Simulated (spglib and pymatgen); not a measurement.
# La$_{2}$Te$_{5}$ in Cmcm

Space group Cmcm (No. 63); a = 4.482 Å, b = 45.394 Å, c = 4.478 Å, α = β = γ = 90.00°

| atom | site | symmetry | x | y | z |
|---|---|---|---|---|---|
| La | 4c | m2m | 0.0000 | 0.0980 | 0.7500 |
| La | 4c | m2m | 0.0000 | 0.6929 | 0.2500 |
| Te | 4c | m2m | 0.0000 | 0.0414 | 0.2500 |
| Te | 4c | m2m | 0.0000 | 0.4581 | 0.2500 |
| Te | 4c | m2m | 0.0000 | 0.2500 | 0.2500 |
| Te | 4c | m2m | 0.0000 | 0.1735 | 0.7500 |
| Te | 4c | m2m | 0.0000 | 0.6193 | 0.2500 |

The cell is strained by +3 % along [100]; perpendicular directions and fractional coordinates are kept.

Problem. Which space group has the crystal after this change?

Solution. Orthorhombic, point group mmm (order 8, from 8), Pearson symbol oS28. Geometry alone; nothing is said of energy. Sites in one of the equivalent settings:

Space group Cmcm (No. 63); a = 4.6169 Å, b = 45.3935 Å, c = 4.4784 Å, α = β = γ = 90.00°

```csv
atom,site,symmetry,x,y,z
La,4c,m2m,0.0000,0.0980,0.7500
La,4c,m2m,0.0000,0.6929,0.2500
Te,4c,m2m,0.0000,0.0414,0.2500
Te,4c,m2m,0.0000,0.4581,0.2500
Te,4c,m2m,0.0000,0.2500,0.2500
Te,4c,m2m,0.0000,0.1735,0.7500
Te,4c,m2m,0.0000,0.6193,0.2500
```

The structure is the DFT-relaxed one (GGA, GGA+U or r2SCAN) of Materials Project entry mp-1104212. By spglib and pymatgen, symprec 0.01 Å.
